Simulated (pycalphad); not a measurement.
All values are pycalphad results on the COST 507 light-alloy database (1999) (1 atm), not direct measurements. The data set is of 1999 and partly superseded. Kinetics are ignored, which matters at the lower temperatures.

Molar enthalpy of Al-27.7Ti (at.%) in equilibrium (SER reference):

```json
[
 {"T (K)": "2600", "H (kJ/mol)": "65.32", "phases": "liquid"},
 {"T (K)": "2480", "H (kJ/mol)": "61.02", "phases": "liquid"},
 {"T (K)": "2360", "H (kJ/mol)": "56.73", "phases": "liquid"},
 {"T (K)": "2240", "H (kJ/mol)": "52.44", "phases": "liquid"},
 {"T (K)": "2120", "H (kJ/mol)": "48.14", "phases": "liquid"},
 {"T (K)": "2000", "H (kJ/mol)": "43.85", "phases": "liquid"},
 {"T (K)": "1880", "H (kJ/mol)": "39.56", "phases": "liquid"},
 {"T (K)": "1760", "H (kJ/mol)": "35.29", "phases": "liquid"},
 {"T (K)": "1720", "H (kJ/mol)": "33.88", "phases": "liquid"},
 {"T (K)": "1680", "H (kJ/mol)": "32.47", "phases": "liquid"},
 {"T (K)": "1640", "H (kJ/mol)": "6.27", "phases": "AL3M_D022 + AL11TI5"},
 {"T (K)": "1600", "H (kJ/mol)": "4.47", "phases": "AL3M_D022 + AL11TI5"},
 {"T (K)": "1520", "H (kJ/mol)": "1.23", "phases": "AL3M_D022 + AL11TI5"},
 {"T (K)": "1400", "H (kJ/mol)": "-3.20", "phases": "AL3M_D022 + AL11TI5"},
 {"T (K)": "1280", "H (kJ/mol)": "-7.38", "phases": "AL3M_D022 + AL11TI5"},
 {"T (K)": "1160", "H (kJ/mol)": "-11.79", "phases": "AL3M_D022 + AL2TI"},
 {"T (K)": "1040", "H (kJ/mol)": "-15.78", "phases": "AL3M_D022 + AL2TI"},
 {"T (K)": "920", "H (kJ/mol)": "-19.77", "phases": "AL3M_D022 + AL2TI"},
 {"T (K)": "800", "H (kJ/mol)": "-23.61", "phases": "AL3M_D022 + AL2TI"},
 {"T (K)": "680", "H (kJ/mol)": "-27.22", "phases": "AL3M_D022 + AL2TI"},
 {"T (K)": "560", "H (kJ/mol)": "-30.65", "phases": "AL3M_D022 + AL2TI"}
]
```

Cooling from 1680 K to 1640 K, across the freezing range, releases 26.2 kJ/mol, or 799 J/g. The slope is 35 J/(mol K) in the liquid and 45 J/(mol K) just below the solidus, where it includes any heat of precipitation. Liquidus 1646 K, solidus 1646 K. Changes were sought between steps of 40 K, so a narrower field can be missed.

Database names, with the compositions (at.%) that they take in these runs: AL3M_D022: Al 72-75 Ti 25-28; AL11TI5: Al 68 Ti 32; AL2TI: Al 67 Ti 33.
